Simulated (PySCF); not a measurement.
Gas-phase reaction: AlOH + H2 + 2 O = Al(OH)3

Method: PySCF energies plus ideal-gas RRHO corrections (1 bar). † marks an energy on the PBE0/def2-TZVP geometry and frequencies; other levels use their own. MP2 freezes the core. Open shells (unrestricted): O (multiplicity 3); the rest are closed-shell singlets. Spin-orbit splitting is ignored; it lowers the true energy and changes the entropy of O. B3LYP is the form with VWN-RPA correlation. Al(OH)3: computed as isolated molecules; such fragments, hydroxides, amides, oligomers or adducts are transient or little studied in the gas. MP2 isn't extrapolated to the basis-set limit.

B3LYP/def2-TZVP† gives ΔH°(298 K) = -1252 kJ.

What do r2SCAN/def2-TZVP†, PBE0/def2-TZVP, MP2/def2-TZVPP† give?

r2SCAN/def2-TZVP†: -1303 kJ; PBE0/def2-TZVP: -1267 kJ; MP2/def2-TZVPP†: -1352 kJ. For scale, ΔH°(298 K) is -1252 kJ at this level, -1281 kJ at ωB97M-V/def2-TZVP†, and runs from -2046 to -856 kJ over the 18 levels computed.
